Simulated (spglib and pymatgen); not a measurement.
Simulated powder pattern, Fe Kα, λ = 1.93735 Å (kinematic, ideal powder, no thermal factors, no anomalous dispersion; the 14 strongest lines at most, above 1 %, up to 2θ = 90°):

```csv
2θ (°),I/Imax (%)
10.35,30
20.79,30
27.35,23
37.76,100
38.32,81
46.14,9.4
50.35,21
53.63,35
55.31,79
55.76,13
67.81,20
68.92,34
80.67,38
82.05,22
```

**Question.** Pick the candidate that matches the pattern.
(A) RbMnF3, Pm-3m (No. 221), a = b = c = 4.2325 Å, α = β = γ = 90.00°
(B) K3Mn2F7, I4/mmm (No. 139), a = b = 4.1740 Å, c = 21.4742 Å, α = β = γ = 90.00°
(C) Rb2MnF4, I4/mmm (No. 139), a = b = 4.2270 Å, c = 13.7994 Å, α = β = γ = 90.00°
(D) HfMnF6, Fm-3m (No. 225), a = b = c = 8.1784 Å, α = β = γ = 90.00°

**Answer.** B, K3Mn2F7, I4/mmm (No. 139), a = b = 4.1740 Å, c = 21.4742 Å, α = β = γ = 90.00°

Other candidates: HfMnF6, DFT-relaxed, Materials Project mp-1205992; Rb2MnF4, DFT-relaxed, Materials Project mp-1206523; RbMnF3, DFT-relaxed, Materials Project mp-558749.

The structure is the DFT-relaxed one (GGA, GGA+U or r2SCAN) of Materials Project entry mp-554144. Worked out with spglib and pymatgen to 0.01 Å.
